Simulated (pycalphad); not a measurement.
## Phase fractions of Al-6.323Li-4.095Cu (wt.%)

All values are pycalphad results on the COST 507 light-alloy database (1999) (1 atm), not direct measurements. The database dates from 1999; later assessments differ in places, in temperatures and in the compounds included. Amounts are mole fractions of atoms. Kinetics are ignored, which matters at the lower temperatures.

```tsv
T (K)	liquid	fcc	ALLI	ALCULI_T2
880	1.000	-	-	-
840	0.295	0.560	0.145	-
800	-	0.691	0.185	0.124
760	-	0.658	0.213	0.129
720	-	0.630	0.238	0.132
680	-	0.607	0.260	0.134
640	-	0.586	0.279	0.135
600	-	[?]	[?]	0.136
560	-	0.555	0.309	0.136
520	-	[?]	[?]	0.136
480	-	0.533	0.331	0.136
440	-	0.525	0.338	0.136
400	-	0.520	0.344	0.136
```

### Question
What belongs in the gaps?

### Answer

- 600, fcc: 0.569
- 600, ALLI: 0.295
- 520, fcc: 0.543
- 520, ALLI: 0.321

Database names, with the compositions (at.%) that they take in these runs: ALLI: Al 53 Li 46; ALCULI_T2: Al 57 Li 32 Cu 11.
